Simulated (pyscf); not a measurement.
Elementary routes open to Cl–GeH(Cl)–Cl + H₂O in the gas phase (singlet surface):
A. HCl + HO–GeH(Cl)–Cl (Cl–Ge, H–O broken; Cl–H, Ge–O formed)
B. HO–Ge(Cl)(Cl)–Cl + H₂ (Ge–H, H–O broken; Ge–O, H–H formed)

Structures and frequencies: ωB97X-D3(BJ)/def2-SVP in PySCF.

### Question
Rank the routes by free-energy barrier at 900 K, lowest first, for ωB97M-D3(BJ)/def2-TZVP energies (ideal gas, 1 atm, RRHO with modes under 100 cm⁻¹ raised to 100, one conformer, R ln 2 for chiral ones without a mode under 150 cm⁻¹).

### Answer
A (48.4 kcal/mol), B (71.2 kcal/mol)

Route A is the fastest of these, ahead of the next by 22.8 kcal/mol. The most stable products are those of B (ΔG = -4.7 kcal/mol), whose barrier is 22.8 kcal/mol higher: the kinetic and the thermodynamic product differ. At 298 K A is still the fastest. A: On the product side the descent ends in a complex, 5.0 kcal/mol under the separated species and 15.9 kcal/mol under the saddle at ωB97X-D3(BJ)/def2-TZVP. B: On the reactant side the descent ends in a complex (not fully relaxed), 5.7 kcal/mol under the separated species and 47.9 kcal/mol under the saddle at ωB97X-D3(BJ)/def2-TZVP. Only these routes are compared; each barrier is that of the saddle found, and lower ones may exist. Elements up to Kr have no core potential and no relativistic terms here.
